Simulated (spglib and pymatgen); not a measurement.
A powder of MgCdTe2 is trigonal.

Simulated powder pattern, Fe Kα, λ = 1.93735 Å (kinematic, ideal powder, no thermal factors, no anomalous dispersion; the 18 strongest lines at most, above 1 %, up to 2θ = 90°):

| 2θ (°) | I/Imax (%) |
|---|---|
| 14.83 | 14 |
| 28.52 | 10 |
| 29.83 | 100 |
| 29.91 | 33 |
| 34.60 | 9.3 |
| 37.83 | 6.3 |
| 45.49 | 4.1 |
| 49.69 | 47 |
| 49.80 | 46 |
| 52.15 | 3.9 |
| 59.04 | 15 |
| 59.09 | 30 |
| 59.18 | 15 |
| 61.96 | 1.9 |
| 73.00 | 15 |
| 80.71 | 13 |
| 80.84 | 6.4 |
| 80.97 | 6.3 |

Problem. What lattice and cell parameters give these lines?

Solution. Centring R, a = b = 4.6112 Å, c = 22.5198 Å, α = β = 90.00°, γ = 120.00°. Lines: 14.83° (0003), 28.52° (1 0 -1 1), 29.83° (0 1 -1 2), 29.91° (0006), 34.60° (1 0 -1 4), 37.83° (0 1 -1 5), 45.49° (1 0 -1 7), 49.69° (1 1 -2 0), 49.80° (0 1 -1 8), 52.15° (1 1 -2 3), 59.04° (2 0 -2 2), 59.09° (1 1 -2 6), 59.18° (1 0 -1 10), 61.96° (0 2 -2 4), 73.00° (2 0 -2 8), 80.71° (1 2 -3 2), 80.84° (0 2 -2 10), 80.97° (0 1 -1 14). The structure behind the pattern has space group R3m, hexagonal axes (No. 160); the lines alone need not fix it.

Coordinates from mp-1222019 of the Materials Project (computed, not measured). Analysis: spglib and pymatgen, 0.01 Å.
